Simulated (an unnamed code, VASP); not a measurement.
# KBaLaWO6: VASP beside the unnamed code, part 2 of 2

Aim: how closely do two programs agree when they are given the same cell, functional and k mesh? The cell is taken from a series of runs on this material, whose earlier steps may have relaxed, scaled, displaced or heated it; both programs get it as it stands.

VASP 6.6.1 and the unnamed code.

So far: The starting structure; VASP: G0W0 gap, PBE, DFT+U.

### 3. The unnamed code: G0W0 gap, PBE, DFT+U

Level of this step: the unnamed code beside VASP: G0W0 on Kohn-Sham DFT, plane waves, PBE, DFT+U (unnamed code).

The unnamed code runs on its PAW soft_1 files.

The same cell, functional and mesh now go to the unnamed code, which takes its cutoff from its data sets.

The input, input.yaml:

```yaml
crystal:
  lattice:
    - [0.0, 4.34454689, 4.34454689]
    - [4.34454689, 0.0, 4.34454689]
    - [4.34454689, 4.34454689, 0.0]
  atoms:
    - { symbol: K, position: [0.25, 0.25, 0.25] }
    - { symbol: Ba, position: [0.75, 0.75, 0.75] }
    - { symbol: La, position: [0.0, 0.0, 0.0] }
    - { symbol: W, position: [0.5, 0.5, 0.5] }
    - { symbol: O, position: [0.72548586, 0.27451414, 0.27451414] }
    - { symbol: O, position: [0.27451414, 0.72548586, 0.72548586] }
    - { symbol: O, position: [0.72548586, 0.72548586, 0.27451414] }
    - { symbol: O, position: [0.27451414, 0.27451414, 0.72548586] }
    - { symbol: O, position: [0.27451414, 0.72548586, 0.27451414] }
    - { symbol: O, position: [0.72548586, 0.27451414, 0.72548586] }
kpoints:
  mp_grid: { grid: [2, 2, 2] }
hamiltonian:
  xc: pbe
  hubbard:
    projectors: ortho-atomic
    sites: [{ species: W, l: d, u_eff: 1.0 }]
  pseudopotentials: { kind: paw, paw: { folder: soft_1 } }
scf:
  occupations: { method: fixed }
gw:
  n_empty_bands: 684
  ecut_chi: 150.0
  qp_bands: [v3, c3]
  qp_kpoints: band_edges
  screening: { model: contour_deformation }
```

Launch:

```
> dft run input.yaml --threads 2 --pin off --max-ram 92160MiB --backend cuda --events-out ev --progress --plain --runs-dir out --devices 1 --max-vram 13GiB
```

Numbers of over 12 decimals in the logs are rounded to 6 here.

The program printed:

```text
GPUs: using 1 of 1 available (devices: 1).
Engine: dft, x86_64-unknown-linux-gnu
Pseudopotentials: kind: paw
Pseudopotential: K, paw, valence charge 9, recommended cutoff 420 eV (normal), soft_1/K.paw
Pseudopotential: Ba, paw, valence charge 10, recommended cutoff 420 eV (normal), soft_1/Ba.paw
Pseudopotential: La, paw, valence charge 11, recommended cutoff 420 eV (normal), soft_1/La.paw
Pseudopotential: W, paw, valence charge 14, recommended cutoff 420 eV (normal), soft_1/W.paw
Pseudopotential: O, paw, valence charge 6, recommended cutoff 420 eV (normal), soft_1/O.paw
Functional definition: PBE
  parameter kappa = 0.804
  parameter beta = 0.066725
  exchange = pbe_x(kappa = kappa, mu = beta*pi^2/3)
  correlation = pbe_c(beta = beta)
device memory: the entry about to start is reckoned to put 2.4 GiB on a device that reports 51.6 GiB free (of which the cap on the GPU budget leaves the run 13.0 GiB)
GPU FFT provider: cuFFT
GPU libraries: cuBLAS 13.8.2, cuFFT 12.4.0, cuSOLVER 12.3.4
Crystal: 10 atoms, lattice volume = 164.007 Å³
Basis set: ecut = 420 eV, 3143 PW (Γ)
Bands: 50, of which v1, the nominal top of the filled ones, is band 40 counted from 1 (39 counted from 0)
Symmetry: 24 space group operations
Space group: F-43m (ITA 216), of the structure as read, at distance tolerance 5.5e-5 Å
k-points: 3 of 8
Non-local potential: K, projectors of the file, l = 0: 3, l = 1: 2, l = 2: 2
Non-local potential: Ba, projectors of the file, l = 0: 3, l = 1: 2, l = 2: 2, l = 3: 2
Non-local potential: La, projectors of the file, l = 0: 3, l = 1: 2, l = 2: 2, l = 3: 3
Non-local potential: W, projectors of the file, l = 0: 3, l = 1: 2, l = 2: 2, l = 3: 1
Non-local potential: O, projectors of the file, l = 0: 2, l = 1: 2, l = 2: 1
PAW form: soft (Blöchl's): semilocal exchange-correlation on the pseudo side does not see the compensation charge
PAW one-centre angular grid: K, 110 points (default); XC on 64 Gauss nodes
PAW one-centre angular grid: Ba, 194 points (default); XC on 64 Gauss nodes
PAW one-centre angular grid: La, 590 points (default); XC on 64 Gauss nodes
PAW one-centre angular grid: W, 590 points (default); XC on 64 Gauss nodes
PAW one-centre angular grid: O, 110 points (default); XC on 64 Gauss nodes
Initial density: superposition of atomic densities (chi_scale 0.1, normalization cell, long waves of neutral atoms under a Hubbard term (reshape's long-wave potential 0.02 eV rms, cloud 2.81 Å wide))
Initial wavefunctions: pseudopotential atomic-orbital guess
GPU buffer pool allocated for 91125 grid points (all kernels)
GPU transforms: local potential and band sums: pruned to the plane-wave sphere, on 45×45×45
Functional: x = pbe(κ = 0.804, μ = 0.219515), c = pbe(β = 0.066725)
SCF iter   1: F=—  HF=-27548.435409 eV  |F-HF|=—  |Δ(HF+E_count)|=         —  Δρ=9.83e-2  dr2=5.18e1  ethr=3.10e-3  ⟨swp⟩=4.0  Hψ=469  notcnv=0  defer=11
preconditioner: auto → Resta (q_TF=auto, 2.421 Å⁻¹)  ε∞=6.3  [insulator: Δε(μ)=1.223 eV  Ē_g=10.240 eV  n_scr=50 (ndim 8)  ℏωp=23.6 eV  f_vac=0.000  ε∞_Penn≈6.3]
SCF iter   2: F=—  HF=-27539.691704 eV  |F-HF|=—  |Δ(HF+E_count)|=    8.74e0  Δρ=4.28e-2  dr2=4.17e0  ethr=3.10e-3  ⟨swp⟩=4.7  Hψ=393  notcnv=0  defer=17
SCF iter   3: F=—  HF=-27538.948003 eV  |F-HF|=—  |Δ(HF+E_count)|=   7.44e-1  Δρ=2.37e-2  dr2=6.64e-1  ethr=3.10e-3  ⟨swp⟩=3.0  Hψ=276  notcnv=0  defer=18
SCF iter   4: F=—  HF=-27538.863676 eV  |F-HF|=—  |Δ(HF+E_count)|=   8.43e-2  Δρ=1.01e-2  dr2=1.87e-1  ethr=8.30e-4  ⟨swp⟩=2.3  Hψ=218  notcnv=0  defer=22
SCF iter   5: F=—  HF=-27538.859915 eV  |F-HF|=—  |Δ(HF+E_count)|=   3.76e-3  Δρ=2.90e-3  dr2=1.62e-2  ethr=2.34e-4  ⟨swp⟩=3.0  Hψ=250  notcnv=0  defer=22
SCF iter   6: F=—  HF=-27538.868459 eV  |F-HF|=—  |Δ(HF+E_count)|=   8.54e-3  Δρ=5.98e-4  dr2=6.51e-4  ethr=2.02e-5  ⟨swp⟩=2.0  Hψ=259  notcnv=0  defer=22
SCF iter   7: F=—  HF=-27538.869174 eV  |F-HF|=—  |Δ(HF+E_count)|=   7.14e-4  Δρ=1.50e-4  dr2=9.07e-5  ethr=8.14e-7  ⟨swp⟩=2.0  Hψ=249  notcnv=0  defer=22
SCF iter   8: F=—  HF=-27538.869191 eV  |F-HF|=—  |Δ(HF+E_count)|=   1.70e-5  Δρ=7.36e-5  dr2=1.63e-5  ethr=1.13e-7  ⟨swp⟩=3.0  Hψ=316  notcnv=0  defer=21
SCF iter   9: F=—  HF=-27538.869188 eV  |F-HF|=—  |Δ(HF+E_count)|=   2.84e-6  Δρ=2.02e-5  dr2=1.51e-6  ethr=2.04e-8  ⟨swp⟩=2.0  Hψ=231  notcnv=0  defer=21
SCF iter  10: F=-27538.869187 eV  HF=-27538.869187 eV  |F-HF|=2.81e-8  |Δ(HF+E_count)|=   3.10e-7  Δρ=4.72e-6  dr2=8.26e-8  ethr=1.25e-10  ⟨swp⟩=12.0  Hψ=806  notcnv=0
SCF 1 converged in 10 iterations: F = -27538.869187 eV  dr2 = 8.26e-8
  greatest PAW one-centre occupation: 1.000 electrons in one spin orbital (limit 2), on the W atom at site 3 (counted from 0), in its partial waves of l = 0
device memory: the entry about to start is reckoned to put 3.0 GiB on a device that reports 51.6 GiB free (of which the cap on the GPU budget leaves the run 13.0 GiB)
NSCF: frozen V_eff on 3 k-points
the band table was solved once the SCF had ended and its energy, with any forces and stress, was formed, with the checks that follow a solve (429 applications of the Hamiltonian). They found nothing against the state; the energy, forces and stress were not computed again (output.eigenvalues in the input reference)
device memory: the entry about to start is reckoned to put 4.1 GiB on a device that reports 55.9 GiB free (of which the cap on the GPU budget leaves the run 13.0 GiB)
NSCF: frozen V_eff on 3 k-points
G₀W₀ screening: q 1/3
[... further progress lines ...]
device memory: the entry about to start is reckoned to put 1.1 GiB on a device that reports 51.7 GiB free (of which the cap on the GPU budget leaves the run 13.0 GiB)
NSCF: frozen V_eff on 1 k-points
device memory: the entry about to start is reckoned to put 1.1 GiB on a device that reports 51.7 GiB free (of which the cap on the GPU budget leaves the run 13.0 GiB)
NSCF: frozen V_eff on 1 k-points
SCF converged after 10 iterations
Free energy (F): -27538.869187 eV
Harris-Foulkes:  -27538.869187 eV  (|F-HF|=2.81e-8)
Internal energy: -27538.869187 eV  (E = F + TS)
E sigma→0 (E₀):  -27538.869187 eV
Fermi energy:    7.833896 eV
--- Per-component energies (eV) ---
  E_band       = -405.483098
  E_kinetic    = 2023.304909
  E_local      = -4629.866690  (includes V_loc(G=0)·N_el)
  E_nonlocal   = 480.854640
  E_hartree    = 1750.544102
  E_xc         = -1173.977717
  E_vxc        = -1217.854676  (∫ρ·V_xc dr)
  E_hubbard    = 1.165437  (on-site DFT+U / exact-exchange correction)
  E_vhub       = 0.468929  (the Hubbard potential's part of the band-sum identity)
  E_paw        = -20945.720168  (= ΣΔE_a)
  E_vpaw       = -563.479681  (= ΣTr[D̂ρ^β])
  E_aug_tail   = 0.004695  (compensation charges beyond the density's cutoff)
  E_ewald      = -5045.178396
  E_smearing   = -0.000000  (= −TS)
  E_closure    = 0.000000  (closes the sum)
  Σ components = -27538.869187   (vs F -27538.869187, Δ=0.00e0)
--- Band table (eV) ---
  k-point 0: bands = [... 36 lower, 7.2749, 7.8339, 7.8339, 7.8339, 10.4783, 10.4783, 10.4783, 12.8323, ... 6 higher]
  k-point 1: bands = [... 36 lower, 7.0762, 7.4754, 7.4754, 7.5468, 11.1665, 11.1930, 11.1930, 12.9476, ... 6 higher]
  k-point 2: bands = [... 36 lower, 7.2542, 7.3321, 7.3321, 7.8027, 10.3310, 11.6801, 11.6801, 12.9288, ... 6 higher]
Occupation matrices written to <dir>
--- G₀W₀: contour deformation, 7 samples at zero and on the imaginary axis and 1 off it, 8 q-points, 684 empty bands' worth ---
  eigenvalues of the whole cell's RPA ε∞ on this k-mesh (on a slab, of 1 + 4πα/V) = 4.8714, 4.8714, 4.8714; static W/v taken at q = 0 is 0.205278
  bands read: the sum over 724 bands ends inside a degenerate multiplet in 2 slots, whose members it reads at an even weight; the widest, k=0: bands 724 to 725 (counted from 1) at 1/2 each
  gw.qp_kpoints: band_edges: 3 of 3 stored k-points solved, in 1 pass; an edge of the gap read off the rows below is read off those points alone
    ik  band        ε_KS         Σx   Σc(E_QP)       V_xc       Z   E_QP_lin       E_QP  E_QP is
     0    38      7.8339   -25.5881     4.6118   -20.4236  0.7174     7.2752     7.2813  root
     0    39      7.8339   -25.5881     4.6118   -20.4236  0.7174     7.2752     7.2813  root
     0    40      7.8339   -25.5881     4.6118   -20.4236  0.7174     7.2752     7.2813  root
     0    41     10.4783   -12.8773    -4.3527   -17.8088  0.7809    11.0615    11.0571  root
     0    42     10.4783   -12.8773    -4.3527   -17.8088  0.7809    11.0615    11.0571  root
     0    43     10.4783   -12.8773    -4.3527   -17.8088  0.7809    11.0615    11.0571  root
     1    38      7.4754   -24.8665     4.5268   -19.7533  0.7174     6.8817     6.8890  root
     1    39      7.4754   -24.8665     4.5268   -19.7533  0.7174     6.8817     6.8890  root
     1    40      7.5468   -25.1448     4.6073   -19.9678  0.7152     6.9702     6.9771  root
     1    41     11.1665   -15.0664    -4.7346   -20.6341  0.7631    12.0104    11.9995  root
     1    42     11.1930   -15.0859    -4.7304   -20.7345  0.7620    12.1246    12.1112  root
     1    43     11.1930   -15.0859    -4.7304   -20.7345  0.7620    12.1246    12.1112  root
     2    38      7.3321   -26.2526     4.3234   -21.3558  0.7338     6.7525     6.7587  root
     2    39      7.3321   -26.2526     4.3234   -21.3558  0.7338     6.7525     6.7587  root
     2    40      7.8027   -25.4736     4.5919   -20.3247  0.7176     7.2396     7.2458  root
     2    41     10.3310   -12.6067    -4.5288   -17.6992  0.7838    10.8990    10.8948  root
     2    42     11.6801   -16.5183    -4.5676   -21.8962  0.7484    12.5015    12.4904  root
     2    43     11.6801   -16.5183    -4.5676   -21.8962  0.7484    12.5015    12.4904  root
```

It took 17 s on 1 × NVIDIA H100 80GB HBM3 (shared by up to 6 runs) with 2 threads of AMD EPYC 7R13 (Zen 3), shared host; peak memory 1.5 GiB.

### 4. Side by side

Known differences besides the potentials themselves: U acts on the PAW sphere in VASP and on atomic orbitals in the unnamed code, so only states and trends compare; fixed occupations in the unnamed code, narrow Gaussian smearing in VASP; the cutoff is 420 eV in the unnamed code and 440 eV in VASP; the unnamed code integrates over frequency by contour deformation, VASP on a grid of NOMEGA points; the unnamed code's G0W0 levels solve the quasiparticle equation, VASP's are linearised. Total energies have different zeros and are not compared.

Both answers:

```
                   quantity  unnamed  VASP  difference
  G0W0 gap on the mesh (eV)    3.61  3.74       -0.13
Kohn-Sham gap under it (eV)    2.50  2.53       -0.03
```

### 5. What came out

```
difference in G0W0 gap on the mesh (G0W0 gap, PBE, DFT+U) : -0.13 eV
```

In words: The difference in G0W0 gap on the mesh is -0.13 eV (G0W0 gap, PBE, DFT+U). How closely two codes agree says nothing of how well the functional describes the real material.

[Lines on the potential files, build, host, timing and source positions are cut from VASP's logs without a mark.]

[Logs are printed without paths, hosts, clocks, repeated set-up lines and the standing remarks that a program may print on its own settings, such as how far it seeks lower states.]

[Hosts, paths, dates, database ids (printed as entryN), source tags and the programs' standing remarks are cut or masked in the printed files.]

[VASP runs that did not converge can be left out without a line of their own.]
